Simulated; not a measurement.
# How many bands does the GW gap of Na2SrPbBr6 (perovskite-derived) (P4/mmm) need?

Wanted: a G0W0 gap for Na2SrPbBr6 (perovskite-derived) (P4/mmm) that is converged in bands and cutoff, or an estimate of the limit.

Method: G0W0 on PBE, plane waves, PAW.

## (1) Set-up

Symmetry: P4/mmm, No. 123, tetragonal system. Conventional cell: a = 6.001 Å, b = 6.001 Å, c = 12.023 Å, α = 90.00°, β = 90.00°, γ = 90.00°. Nearest to Na lie 8 Br at 4.18 to 4.24 Å. Nearest to Sr lie 6 Br at 3.00 to 3.02 Å. Pb has 6 Br at 2.99 to 3.00 Å nearest. Nearest to Br lie 1 Pb at 2.99 Å and 1 Sr at 3.02 Å. Br has 2 Sr at 3.00 Å nearest. Nearest to Br lie 2 Pb at 3.00 Å. It derives from NaSrBr3. Farther neighbours and most contacts between anions are not listed.

Coordinates:

```cif
data_structure
_symmetry_space_group_name_H-M 'P 1'
_symmetry_Int_Tables_number 1
_cell_length_a 6.0015
_cell_length_b 6.0015
_cell_length_c 12.0227
_cell_angle_alpha 90.000
_cell_angle_beta 90.000
_cell_angle_gamma 90.000
_cell_volume 433.03
loop_
_atom_site_label
_atom_site_type_symbol
_atom_site_fract_x
_atom_site_fract_y
_atom_site_fract_z
_atom_site_occupancy
Na1 Na 0.00000 0.00000 0.74177 1
Na2 Na 0.00000 0.00000 0.25823 1
Sr3 Sr 0.50000 0.50000 0.00000 1
Pb4 Pb 0.50000 0.50000 0.50000 1
Br5 Br 0.50000 0.50000 0.74879 1
Br6 Br 0.50000 0.50000 0.25121 1
Br7 Br 0.50000 0.00000 0.00000 1
Br8 Br 0.50000 0.00000 0.50000 1
Br9 Br 0.00000 0.50000 0.00000 1
Br10 Br 0.00000 0.50000 0.50000 1
```

The structure was relaxed with PBE-D3(BJ). The runs that relaxed it are not among those shown. Spin-orbit coupling is left out unless a step names it. The default PAW set here is soft_2. Its files were made with PBE.

## (2) 326 empty bands, screening to 48 eV

G0W0 replaces the xc potential by the self-energy, built once from these orbitals. Only a window of levels is corrected, while the sums run over the empty bands that the input names.

input.yaml reads:

```yaml
crystal:
  lattice:
    - [6.0014894859, 0.0, 0.0]
    - [0.0, 6.0014894859, 0.0]
    - [0.0, 0.0, 12.0227007023]
  atoms:
    - { symbol: Na, position: [0.0, 0.0, 0.7417748543] }
    - { symbol: Na, position: [0.0, 0.0, 0.2582251457] }
    - { symbol: Sr, position: [0.5, 0.5, 0.0] }
    - { symbol: Pb, position: [0.5, 0.5, 0.5] }
    - { symbol: Br, position: [0.5, 0.5, 0.7487910203] }
    - { symbol: Br, position: [0.5, 0.5, 0.2512089797] }
    - { symbol: Br, position: [0.5, 0.0, 0.0] }
    - { symbol: Br, position: [0.5, 0.0, 0.5] }
    - { symbol: Br, position: [0.0, 0.5, 0.0] }
    - { symbol: Br, position: [0.0, 0.5, 0.5] }
kpoints:
  mp_grid: { grid: [2, 2, 2] }
hamiltonian:
  xc: pbe
scf:
  occupations: { method: fixed }
gw:
  n_empty_bands: 326
  ecut_chi: 48
  qp_bands: [v3, c3]
  qp_kpoints: band_edges
  screening: { model: contour_deformation }
```

The run is started by

```sh
$ dft run input.yaml --threads 4 --pin off --max-ram 17510MiB --backend cpu --events-out ev --progress --plain --runs-dir out
```

Numbers of over 12 decimals in the logs are rounded to 6 here.

What it wrote:

```text
Engine: dft, aarch64-unknown-linux-gnu
Pseudopotentials: kind: paw
Pseudopotential: Na, paw, valence charge 9, recommended cutoff 420 eV (normal), Na.paw
Pseudopotential: Sr, paw, valence charge 10, recommended cutoff 420 eV (normal), Sr.paw
Pseudopotential: Pb, paw, valence charge 14, recommended cutoff 420 eV (normal), Pb.paw
Pseudopotential: Br, paw, valence charge 7, recommended cutoff 420 eV (normal), Br.paw
Functional definition: PBE
  parameter kappa = 0.804
  parameter beta = 0.066725
  exchange = pbe_x(kappa = kappa, mu = beta*pi^2/3)
  correlation = pbe_c(beta = beta)
Crystal: 10 atoms, lattice volume = 433.032 Å³
Basis set: ecut = 420 eV, 8389 PW (Γ)
Bands: 52, of which v1, the nominal top of the filled ones, is band 42 counted from 1 (41 counted from 0)
Symmetry: 16 space group operations
Space group: P4/mmm (ITA 123), of the structure as read, at distance tolerance 7.6e-5 Å
k-points: 6 of 8
Non-local potential: Na, projectors of the file, l = 0: 3, l = 1: 2, l = 2: 1
Non-local potential: Sr, projectors of the file, l = 0: 3, l = 1: 2, l = 2: 2
Non-local potential: Pb, projectors of the file, l = 0: 2, l = 1: 2, l = 2: 2, l = 3: 2
Non-local potential: Br, projectors of the file, l = 0: 2, l = 1: 2, l = 2: 2
PAW form: soft (Blöchl's): semilocal exchange-correlation on the pseudo side does not see the compensation charge
PAW one-centre angular grid: Na, 110 points (default); XC on 64 Gauss nodes
PAW one-centre angular grid: Sr, 110 points (default); XC on 64 Gauss nodes
PAW one-centre angular grid: Pb, 590 points (default); XC on 64 Gauss nodes
PAW one-centre angular grid: Br, 110 points (default); XC on 64 Gauss nodes
Initial density: superposition of atomic densities (neutral atoms: chi_scale 0, normalization atom), corrected by the library's trained network
Initial wavefunctions: pseudopotential atomic-orbital guess
Functional: x = pbe(κ = 0.804, μ = 0.219515), c = pbe(β = 0.066725)
SCF iter   1: F=—  HF=-35135.555131 eV  |F-HF|=—  |Δ(HF+E_count)|=         —  Δρ=2.10e-3  dr2=2.85e-2  ethr=1.77e-3  ⟨swp⟩=5.0  Hψ=1251  notcnv=0  defer=43
preconditioner: auto → Resta (q_TF=auto, 2.076 Å⁻¹)  ε∞=2.4  [insulator: Δε(μ)=2.125 eV  Ē_g=12.140 eV  n_scr=54 (ndim 8)  ℏωp=14.5 eV  f_vac=0.233  ε∞_Penn≈2.4]
SCF iter   2: F=—  HF=-35135.549216 eV  |F-HF|=—  |Δ(HF+E_count)|=   5.92e-3  Δρ=9.59e-4  dr2=5.03e-3  ethr=3.39e-5  ⟨swp⟩=2.7  Hψ=531  notcnv=0  defer=48
SCF iter   3: F=—  HF=-35135.549079 eV  |F-HF|=—  |Δ(HF+E_count)|=   1.36e-4  Δρ=2.12e-4  dr2=3.18e-4  ethr=5.99e-6  ⟨swp⟩=2.8  Hψ=450  notcnv=0  defer=48
SCF iter   4: F=—  HF=-35135.549190 eV  |F-HF|=—  |Δ(HF+E_count)|=   1.11e-4  Δρ=4.88e-5  dr2=2.23e-5  ethr=3.79e-7  ⟨swp⟩=2.0  Hψ=471  notcnv=0  defer=48
SCF iter   5: F=—  HF=-35135.549197 eV  |F-HF|=—  |Δ(HF+E_count)|=   7.45e-6  Δρ=1.46e-5  dr2=2.83e-6  ethr=2.65e-8  ⟨swp⟩=2.0  Hψ=422  notcnv=0  defer=43
SCF iter   6: F=—  HF=-35135.549199 eV  |F-HF|=—  |Δ(HF+E_count)|=   1.37e-6  Δρ=4.13e-6  dr2=1.45e-7  ethr=3.37e-9  ⟨swp⟩=2.0  Hψ=389  notcnv=0  defer=46
SCF iter   7: F=-35135.549199 eV  HF=-35135.549199 eV  |F-HF|=2.22e-9  |Δ(HF+E_count)|=   7.99e-8  Δρ=1.41e-6  dr2=9.68e-9  ethr=1.19e-10  ⟨swp⟩=20.3  Hψ=1885  notcnv=0
SCF 1 converged in 7 iterations: F = -35135.549199 eV  dr2 = 9.68e-9
  greatest PAW one-centre occupation: 0.999 electrons in one spin orbital (limit 2), on the Na atom at site 1 (counted from 0), in its partial waves of l = 0
NSCF: frozen V_eff on 6 k-points
G₀W₀ screening: q 1/6
[... further progress lines ...]
SCF converged after 7 iterations
Free energy (F): -35135.549199 eV
Harris-Foulkes:  -35135.549199 eV  (|F-HF|=2.22e-9)
Internal energy: -35135.549199 eV  (E = F + TS)
E sigma→0 (E₀):  -35135.549199 eV
Fermi energy:    1.302870 eV
--- Per-component energies (eV) ---
  E_band       = -972.413340
  E_kinetic    = 1571.891949
  E_local      = -7286.374434  (includes V_loc(G=0)·N_el)
  E_nonlocal   = 1202.763711
  E_hartree    = 2537.184261
  E_xc         = -2059.952806
  E_vxc        = -1016.470306  (∫ρ·V_xc dr)
  E_paw        = -27102.586895  (= ΣΔE_a)
  E_vpaw       = -518.590060  (= ΣTr[D̂ρ^β])
  E_aug_tail   = -0.000040  (compensation charges beyond the density's cutoff)
  E_ewald      = -3998.474943
  E_smearing   = -0.000000  (= −TS)
  E_closure    = 0.000000  (closes the sum)
  Σ components = -35135.549199   (vs F -35135.549199, Δ=0.00e0)
--- Band table (eV; the first three rows and the last of 6) ---
  k-point 0: bands = [... 38 lower, 0.0084, 0.0110, 0.1775, 0.1775, 3.4130, 4.5533, 5.5494, 5.7059, ... 6 higher]
  k-point 1: bands = [... 38 lower, -0.0030, 0.1738, 0.1738, 0.1938, 3.8305, 3.8548, 5.1595, 5.8138, ... 6 higher]
  k-point 2: bands = [... 38 lower, 0.0056, 0.0147, 0.3685, 0.5962, 4.0330, 4.5531, 4.7700, 5.2312, ... 6 higher]
  k-point 5: bands = [... 38 lower, 0.1635, 0.3264, 0.4873, 1.3029, 3.5990, 3.5990, 4.4153, 4.4620, ... 6 higher]
--- G₀W₀: contour deformation, 6 samples at zero and on the imaginary axis and 1 off it, 8 q-points, 326 empty bands' worth ---
  eigenvalues of the whole cell's RPA ε∞ on this k-mesh (on a slab, of 1 + 4πα/V) = 2.9110, 5.1110, 5.1110; static W/v taken at q = 0 is 0.161176
  bands read: the sum over 368 bands ends inside a degenerate multiplet in 1 slot, whose members it reads at an even weight; the widest, k=1: bands 368 to 369 (counted from 1) at 1/2 each
  gw.qp_kpoints: band_edges: 6 of 6 stored k-points solved, in 1 pass; an edge of the gap read off the rows below is read off those points alone
    ik  band        ε_KS         Σx   Σc(E_QP)       V_xc       Z   E_QP_lin       E_QP  E_QP is
     0    40      0.0110   -18.8282     2.9259   -14.8509  0.7437    -1.0820    -1.0405  root
     0    41      0.1775   -19.4438     2.8897   -15.5481  0.7493    -0.8642    -0.8285  root
     0    42      0.1775   -19.4438     2.8897   -15.5481  0.7493    -0.8642    -0.8285  root
     0    43      3.4130    -2.4856    -2.7218    -5.6403  0.8149     3.8507     3.8459  root
     0    44      4.5533    -3.6876    -2.7787    -7.1433  0.8009     5.2445     5.2303  root
     0    45      5.5494    -3.0466    -2.9951    -6.4031  0.8006     5.9148     5.9107  root
     1    40      0.1738   -19.4235     2.8897   -15.5212  0.7494    -0.8751    -0.8388  root
     1    41      0.1738   -19.4235     2.8897   -15.5212  0.7494    -0.8751    -0.8388  root
     1    42      0.1938   -19.2221     2.5349   -15.9313  0.7501    -0.5801    -0.5621  root
     1    43      3.8305    -2.9373    -2.7292    -6.1720  0.8105     4.3428     4.3359  root
     1    44      3.8548    -3.3752    -2.7279    -6.6044  0.8082     4.3628     4.3561  root
     1    45      5.1595    -8.2211    -3.2822   -12.4072  0.7754     6.0887     6.0635  root
     2    40      0.0147   -19.3170     2.9860   -15.4200  0.7387    -0.9266    -0.8963  root
     2    41      0.3685   -19.4353     2.9120   -15.6394  0.7412    -0.5426    -0.5154  root
     2    42      0.5962   -19.5549     2.2675   -16.6787  0.7509    -0.0237    -0.0125  root
     2    43      4.0330    -8.4010    -3.2173   -12.4819  0.7710     4.9197     4.8967  root
     2    44      4.5531    -3.7372    -2.7581    -7.1795  0.8025     5.2515     5.2373  root
     2    45      4.7700    -3.0906    -2.8307    -6.6499  0.8029     5.5153     5.4985  root
     3    40      0.1684   -19.1675     2.9794   -15.2946  0.7364    -0.7540    -0.7250  root
     3    41      0.1950   -19.0636     2.9057   -15.2149  0.7414    -0.7802    -0.7480  root
     3    42      0.7146   -19.5967     2.2175   -16.7829  0.7539     0.1079     0.1183  root
     3    43      4.0371    -8.5664    -3.2068   -12.6422  0.7704     4.9294     4.9061  root
     3    44      4.6386    -3.3323    -2.8028    -6.8355  0.8030     5.3541     5.3390  root
     3    45      4.6688    -3.4262    -2.7919    -6.9213  0.8027     5.3872     5.3719  root
[...]
4    44      3.5959    -7.9471    -3.1503   -11.8942  0.7762     4.4112     4.3928  root
     4    45      4.1777    -1.9819    -2.7762    -5.3370  0.8129     4.7660     4.7566  root
     5    40      0.3264   -19.4857     2.9692   -15.6555  0.7367    -0.5609    -0.5346  root
     5    41      0.4873   -19.4933     2.8517   -15.6573  0.7494    -0.5307    -0.4970  root
     5    42      1.3029   -19.6384     1.9319   -17.2136  0.7606     0.8034     0.8099  root
     5    43      3.5990    -8.0125    -3.1418   -11.9531  0.7760     4.4162     4.3978  root
     5    44      3.5990    -8.0125    -3.1418   -11.9531  0.7760     4.4162     4.3978  root
     5    45      4.4153    -2.3814    -2.8048    -5.8208  0.8093     5.0617     5.0498  root
```

The job ended after 64 s (4 threads of Arm Neoverse V2, shared host; peak memory 2.5 GiB).

This step gave:

| Property | Result |
| --- | --- |
| bands summed | 368 |
| RPA ε∞ on this mesh (eigenvalues) | 2.911, 5.111, 5.111 |
| plane waves in the screening matrix | 345 |
| q-points in the mesh | 8 |
| G0W0 gap on the mesh | 3.036 eV |
| k of the valence top | -0.5, -0.5, -0.5 |
| k of the conduction bottom | 0, 0, 0 |
| starting gap on the mesh | 2.110 eV |
| Z at the valence top | 0.7606 |
| Z at the conduction bottom | 0.8149 |
| least direct G0W0 gap on the computed points | 3.588 eV |

The gap on the mesh goes from 2.11 eV to 3.04 eV, a correction of +0.93 eV. Between the two edge states, bare exchange in place of the xc potential would open the gap by 5.58 eV, and correlation takes back 4.65 eV.

## (3) 1292 empty bands, screening to 120 eV

Another rung: the empty bands reach about as high as the screening cutoff, so the two stay in balance.

Edit input.yaml of step 2 so:

```diff
@@ -23,4 +23,4 @@
 gw:
-  n_empty_bands: 326
-  ecut_chi: 48
+  n_empty_bands: 1292
+  ecut_chi: 120.0
   qp_bands: [v3, c3]
```

What it wrote:

```text
[...]
Crystal: 10 atoms, lattice volume = 433.032 Å³
Basis set: ecut = 420 eV, 8389 PW (Γ)
Bands: 52, of which v1, the nominal top of the filled ones, is band 42 counted from 1 (41 counted from 0)
[... 1 set-up line left out ...]
[...]
k-points: 6 of 8
[...]
SCF iter   1: F=—  HF=-35135.555131 eV  |F-HF|=—  |Δ(HF+E_count)|=         —  Δρ=2.10e-3  dr2=2.85e-2  ethr=1.77e-3  ⟨swp⟩=5.0  Hψ=1251  notcnv=0  defer=43
[...]
SCF iter   7: F=-35135.549199 eV  HF=-35135.549199 eV  |F-HF|=2.22e-9  |Δ(HF+E_count)|=   7.99e-8  Δρ=1.41e-6  dr2=9.68e-9  ethr=1.19e-10  ⟨swp⟩=20.3  Hψ=1885  notcnv=0
SCF 1 converged in 7 iterations: F = -35135.549199 eV  dr2 = 9.68e-9
[...]
NSCF: frozen V_eff on 6 k-points
G₀W₀ screening: q 1/6
[... further progress lines ...]
SCF converged after 7 iterations
Free energy (F): -35135.549199 eV
[...]
Internal energy: -35135.549199 eV  (E = F + TS)
E sigma→0 (E₀):  -35135.549199 eV
Fermi energy:    1.302870 eV
[...]
--- Band table (eV; the first three rows and the last of 6) ---
  k-point 0: bands = [... 38 lower, 0.0084, 0.0110, 0.1775, 0.1775, 3.4130, 4.5533, 5.5494, 5.7059, ... 6 higher]
  k-point 1: bands = [... 38 lower, -0.0030, 0.1738, 0.1738, 0.1938, 3.8305, 3.8548, 5.1595, 5.8138, ... 6 higher]
  k-point 2: bands = [... 38 lower, 0.0056, 0.0147, 0.3685, 0.5962, 4.0330, 4.5531, 4.7700, 5.2312, ... 6 higher]
  k-point 5: bands = [... 38 lower, 0.1635, 0.3264, 0.4873, 1.3029, 3.5990, 3.5990, 4.4153, 4.4620, ... 6 higher]
[...]
0    40      0.0110   -18.8282     2.5795   -14.8509  0.7369    -1.4701    -1.3868  root
     0    41      0.1775   -19.4438     2.5076   -15.5481  0.7427    -1.2880    -1.2105  root
     0    42      0.1775   -19.4438     2.5076   -15.5481  0.7427    -1.2880    -1.2105  root
     0    43      3.4130    -2.4856    -2.7786    -5.6403  0.8150     3.7926     3.7891  root
     0    44      4.5533    -3.6876    -2.9039    -7.1433  0.7999     5.1141     5.1051  root
     0    45      5.5494    -3.0466    -3.0653    -6.4031  0.8005     5.8434     5.8406  root
     1    40      0.1738   -19.4235     2.5089   -15.5212  0.7428    -1.2978    -1.2195  root
     1    41      0.1738   -19.4235     2.5089   -15.5212  0.7428    -1.2978    -1.2195  root
[...]
5    42      1.3029   -19.6384     1.4374   -17.2136  0.7539     0.2855     0.3155  root
     5    43      3.5990    -8.0125    -3.4515   -11.9531  0.7741     4.0943     4.0881  root
     5    44      3.5990    -8.0125    -3.4515   -11.9531  0.7741     4.0943     4.0881  root
     5    45      4.4153    -2.3814    -2.8810    -5.8208  0.8092     4.9826     4.9737  root
```

The job ended after 15 min (4 threads; peak memory 12 GiB; 60 min of CPU time).

This step gave:

```
bands summed                                 : 1334
RPA ε∞ on this mesh (eigenvalues)            : 2.900, 5.070, 5.070
plane waves in the screening matrix          : 1261
q-points in the mesh                         : 8
G0W0 gap on the mesh                         : 3.474 eV
k of the valence top                         : -0.5, -0.5, -0.5
k of the conduction bottom                   : 0, 0, 0
starting gap on the mesh                     : 2.110 eV
Z at the valence top                         : 0.7539
Z at the conduction bottom                   : 0.8150
least direct G0W0 gap on the computed points : 3.773 eV
```

Against the run with 2×2×2 mesh, 326 empty bands, screening to 48 eV, the gap moves by +0.44 eV.

## (4) Convergence and cost

Times are wall times on 4 threads of Arm Neoverse V2, shared host, good to a factor of about two.

```
 mesh        files            frequency  bands summed  cutoff (eV)  start (eV)  G0W0 (eV)    time  host memory (GiB)
2×2×2  default PAW  contour deformation           368           48       2.110      3.036    64 s                2.5
2×2×2  default PAW  contour deformation          1334          120       2.110      3.474  15 min                 12
```

The parts of the quasiparticle energy at the two band edges (eV; QP = start + Σx + Σc − Vxc):

```
       run               edge  start      Σx     Σc     Vxc     Z    QP
 368 bands        valence top   1.30  -19.64   1.93  -17.21  0.76  0.81
 368 bands  conduction bottom   3.41   -2.49  -2.72   -5.64  0.81  3.85
1334 bands        valence top   1.30  -19.64   1.44  -17.21  0.75  0.32
1334 bands  conduction bottom   3.41   -2.49  -2.78   -5.64  0.81  3.79
```

## (5) Summary of results

```json
{"368 bands, 48 eV": "3.036 eV", "1334 bands, 120 eV": "3.474 eV", "estimated limit in bands and cutoff": "3.64 eV", "mesh and start": "2×2×2, PBE"}
```

A line in one over the bands through the two rungs gives 3.64 eV, +0.17 eV from the top rung; with two points alone it is an unchecked estimate. The rungs stand 0.60 eV (368 bands) and 0.17 eV (1334 bands) from it. From 368 to 1334 bands the gap moves by +0.44 eV while the time grows 15-fold. Σc changes by −0.49 eV at the valence top and −0.06 eV at the conduction bottom, so the valence edge carries most of the change. The 2×2×2 mesh is coarse for this cell (its supercell is 12 Å along the shortest edge). The RPA ε∞ on it, from the PBE start, is 2.90 and 5.07; such meshes misread the long-range screening, most where the gap is narrow. Where an edge is built on 6p states of lead, bismuth or thallium, scalar-relativistic gaps usually stand too wide, by a few tenths to over one eV. The many-body steps are scalar-relativistic: spin-orbit coupling is not in them.

[Paths, hosts, dates, memory and timing lines, banners, echoed tables and standing remarks are left out of the program output.]

[Logs are printed without paths, hosts, clocks, repeated set-up lines and the standing remarks that a program may print on its own settings, such as how far it seeks lower states.]

[Runs of the session that timed out or met a known fault of the program may be left out.]

[Cells called generated may have been cut or substituted from an entry of the Crystallography Open Database or the Materials Project.]

[Hosts, paths, dates, database ids (printed as entryN), source tags and the programs' standing remarks are cut or masked in the printed files.]
